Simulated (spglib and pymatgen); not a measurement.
Total pair distribution g(r) of the ideal crystal, all pairs weighted alike, broadened by a Gaussian of σ = 0.08 Å:

```
r (Å) | g(r)
      1.2 |  0.00
      1.3 | # 0.05
      1.4 | ######### 0.72
      1.5 | ############################## 2.37
      1.6 | ##################### 1.67
      1.7 | ### 0.26
      1.8 | ## 0.14
      1.9 | ############ 0.97
      2.0 | ######################### 1.99
      2.1 | ###################### 1.73
      2.2 | ########## 0.75
      2.3 | ### 0.23
      2.4 | ######### 0.67
      2.5 | ################# 1.33
      2.6 | ############## 1.08
      2.7 | ####### 0.54
      2.8 | ##### 0.36
      2.9 | ###### 0.51
      3.0 | ############ 0.96
      3.1 | ################# 1.38
      3.2 | ################# 1.36
      3.3 | ############ 0.99
      3.4 | ######## 0.65
      3.5 | ########## 0.77
      3.6 | ############## 1.14
      3.7 | ################# 1.31
      3.8 | ############ 0.92
      3.9 | ####### 0.53
      4.0 | ######### 0.71
      4.1 | ############# 0.99
      4.2 | ############ 0.95
      4.3 | ############ 0.96
      4.4 | ############# 1.06
      4.5 | ################ 1.30
      4.6 | ################ 1.23
      4.7 | ################# 1.31
      4.8 | ################# 1.36
      4.9 | ############ 0.99
      5.0 | ############## 1.08
      5.1 | ############### 1.22
      5.2 | ############# 1.02
      5.3 | ################ 1.23
      5.4 | ############### 1.17
      5.5 | ############# 1.06
      5.6 | ########### 0.87
      5.7 | ######### 0.74
      5.8 | ########### 0.84
      5.9 | ########### 0.91
      6.0 | ############ 0.98
```

Question: Pick the candidate that matches the pair distribution.
A. FePO4, P3₁21 (No. 152), a = b = 5.0492 Å, c = 11.2724 Å, α = β = 90.00°, γ = 120.00°
B. FePO4, P6₄22 (No. 181), a = b = 5.3138 Å, c = 11.7111 Å, α = β = 90.00°, γ = 120.00°
C. Mg3(PO4)2, P2₁/c (No. 14), a = 5.0798 Å, b = 8.1909 Å, c = 8.8338 Å, α = γ = 90.00°, β = 121.00°
D. MgV2O6, Pbcn (No. 60), a = 13.5919 Å, b = 5.5675 Å, c = 4.8055 Å, α = β = γ = 90.00°

Answer: C, Mg3(PO4)2, P2₁/c (No. 14), a = 5.0798 Å, b = 8.1909 Å, c = 8.8338 Å, α = γ = 90.00°, β = 121.00°

Other candidates: FePO4, DFT-relaxed, Materials Project mp-19109; FePO4, DFT-relaxed, Materials Project mp-19752; MgV2O6, DFT-relaxed, Materials Project mp-1196870.

Coordinates from mp-14396 of the Materials Project (computed, not measured). Analysis: spglib and pymatgen, 0.01 Å.
